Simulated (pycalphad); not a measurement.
CALPHAD calculation (pycalphad, COST 507 light-alloy database (1999)), 1 atm. These are 1990s assessments: newer ones move some temperatures and phases. Phase fractions are per mole of atoms. Diffusion is slow at the low end, where real alloys seldom reach equilibrium.

Give the equilibrium state of Al-0.76Mg-1.35Mn (at.%) at 402 °C.

FCC_A1, fraction 0.907, with 0.84 Mg, 0.02 Mn at.%; AL6MN, fraction 0.093, with no Mg, 14.3 Mn at.%.

Give the equilibrium state of Al-0.76Mg-1.35Mn (at.%) at 177 °C.

FCC_A1, fraction 0.825, with 0.92 Mg, <0.01 Mn at.%; AL12MN, fraction 0.175, with no Mg, 7.7 Mn at.%.

Database names, with the compositions (at.%) that they take in these runs: AL6MN: Al 86 Mn 14; AL12MN: Al 92 Mn 8. FCC_A1 is fcc. An entry "none" or "no" means that the model of the phase leaves that element out.
